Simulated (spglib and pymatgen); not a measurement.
Space group R3c, hexagonal axes (No. 161); a = 5.967 Å, b = 5.967 Å, c = 15.121 Å, α = 90.00°, β = 90.00°, γ = 120.00°

```
atom  site  symmetry       x       y       z
----  ----  --------  ------  ------  ------
Tm      6a        3.  0.0000  0.0000  0.2220
Bi      6a        3.  0.0000  0.0000  0.0079
O      18b         1  0.2989  0.0410  0.1162
```

Q: List the strongest reflections for neutron radiation (λ = 1.5401 Å).

A: Simulated powder pattern, neutron, λ = 1.5401 Å (kinematic, ideal powder, no thermal factors, coherent scattering alone; the 30 strongest lines at most, above 1 %, up to 2θ = 90°):

```json
[
 {"2θ (°)": "20.80", "I/Imax (%)": "39", "hkl": "(0 1 -1 2)"},
 {"2θ (°)": "29.24", "I/Imax (%)": "46", "hkl": "(1 0 -1 4)"},
 {"2θ (°)": "29.91", "I/Imax (%)": "27", "hkl": "(1 1 -2 0)"},
 {"2θ (°)": "34.91", "I/Imax (%)": "93", "hkl": "(1 1 -2 3)"},
 {"2θ (°)": "36.72", "I/Imax (%)": "14", "hkl": "(2 0 -2 2)"},
 {"2θ (°)": "42.32", "I/Imax (%)": "85", "hkl": "(0 2 -2 4)"},
 {"2θ (°)": "46.85", "I/Imax (%)": "26", "hkl": "(2 1 -3 1)"},
 {"2θ (°)": "47.15", "I/Imax (%)": "100", "hkl": "(1 1 -2 6)"},
 {"2θ (°)": "51.42", "I/Imax (%)": "27", "hkl": "(0 1 -1 8)"},
 {"2θ (°)": "52.69", "I/Imax (%)": "80", "hkl": "(2 1 -3 4)"},
 {"2θ (°)": "53.11", "I/Imax (%)": "90", "hkl": "(3 0 -3 0)"},
 {"2θ (°)": "55.98", "I/Imax (%)": "19", "hkl": "(1 2 -3 5)"},
 {"2θ (°)": "62.15", "I/Imax (%)": "16", "hkl": "(2 2 -4 0)"},
 {"2θ (°)": "63.47", "I/Imax (%)": "34", "hkl": "(1 1 -2 9)"},
 {"2θ (°)": "64.09", "I/Imax (%)": "34", "hkl": "(1 0 -1 10)"},
 {"2θ (°)": "64.22", "I/Imax (%)": "16", "hkl": "(2 1 -3 7)"},
 {"2θ (°)": "65.32", "I/Imax (%)": "18", "hkl": "(1 3 -4 1)"},
 {"2θ (°)": "66.30", "I/Imax (%)": "19", "hkl": "(3 1 -4 2)"},
 {"2θ (°)": "69.07", "I/Imax (%)": "11", "hkl": "(1 2 -3 8)"},
 {"2θ (°)": "70.14", "I/Imax (%)": "15", "hkl": "(1 3 -4 4)"},
 {"2θ (°)": "72.96", "I/Imax (%)": "16", "hkl": "(3 1 -4 5)"},
 {"2θ (°)": "73.72", "I/Imax (%)": "30", "hkl": "(2 2 -4 6)"},
 {"2θ (°)": "74.41", "I/Imax (%)": "17", "hkl": "(0 4 -4 2)"},
 {"2θ (°)": "80.19", "I/Imax (%)": "22", "hkl": "(2 1 -3 10)"},
 {"2θ (°)": "80.30", "I/Imax (%)": "14", "hkl": "(1 3 -4 7)"},
 {"2θ (°)": "83.12", "I/Imax (%)": "18", "hkl": "(1 1 -2 12)"},
 {"2θ (°)": "84.80", "I/Imax (%)": "39", "hkl": "(3 1 -4 8)"},
 {"2θ (°)": "85.80", "I/Imax (%)": "62", "hkl": "(3 2 -5 4)"},
 {"2θ (°)": "86.14", "I/Imax (%)": "30", "hkl": "(4 1 -5 0)"},
 {"2θ (°)": "86.47", "I/Imax (%)": "11", "hkl": "(1 2 -3 11)"}
]
```

Coordinates from mp-754323 of the Materials Project (computed, not measured). By spglib and pymatgen, symprec 0.01 Å.
